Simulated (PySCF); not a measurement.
Gas-phase reaction: 2 Ge₂H₆ + 5 C₂H₆ + 2 C₃H₃ (propargyl) ⇌ 4 Ge(CH₃)₄

Method: PySCF energies plus ideal-gas RRHO corrections (1 bar). † marks an energy on the PBE0/def2-TZVP geometry and frequencies; other levels use their own. MP2 freezes the core. Open shells (unrestricted): C₃H₃ (propargyl) (multiplicity 2); the rest are closed-shell singlets. Ge: all electrons, no relativistic terms. MP2 isn't extrapolated to the basis-set limit. Warning, spin contamination: C₃H₃ (propargyl) (MP2/def2-SVP†).

MP2/def2-SVP† gives ΔH°(298 K) = -1041 kJ.

What do BLYP/def2-TZVP†, PBE0/def2-TZVP, ωB97X-V/def2-TZVP† give?

BLYP/def2-TZVP†: -776 kJ; PBE0/def2-TZVP: -987 kJ; ωB97X-V/def2-TZVP†: -1045 kJ. For scale, ΔH°(298 K) is -1041 kJ at this level, -1033 kJ at ωB97M-V/def2-TZVP†, and runs from -1214 to -675 kJ over the 17 levels computed.
